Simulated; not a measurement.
Trial structure: C2Ti2, start arrangement: butterfly, atoms in the order Ti-C-Ti-C.

```xyz
4

Ti     0.0000     1.2505    -0.5377
C      1.8757     0.0000     0.5377
Ti     0.0000    -1.2505    -0.5377
C     -1.8757     0.0000     0.5377
```
Charge 0, spin multiplicity 1.

The numbers are results of PBE0-D3(BJ)/def2-TZVP, restricted, not measurements.

After 10 energy evaluations the energy has fallen by 198.5 kcal/mol and the network of the start is kept, and the end is planar, 5 bonds (2 C with 2 neighbours, 2 Ti with 3 neighbours). The end point (D2h): minimum.

Final geometry:
```xyz
4

Ti     0.0000     1.2991     0.0001
C      1.2757     0.0000    -0.0001
Ti     0.0000    -1.2991     0.0001
C     -1.2757     0.0000    -0.0001
```

Another start of this set ends 2.14 kcal/mol lower at this level (planar, 5 bonds (1 C with 2 neighbours, 1 C with 3 neighbours, 1 Ti with 2 neighbours, 1 Ti with 3 neighbours); Cs). The multiplicity was held at 1; other spin states were not compared, and one may lie lower. Bonds are judged by distance (1.2 times the sum of covalent radii, 1.32 for bridging hydrogen, 1.5 where pieces are held stiffly; atoms across a flat four-ring of two O, N, S or halogen bridges, and doubly bridged s-block atoms, are not joined).
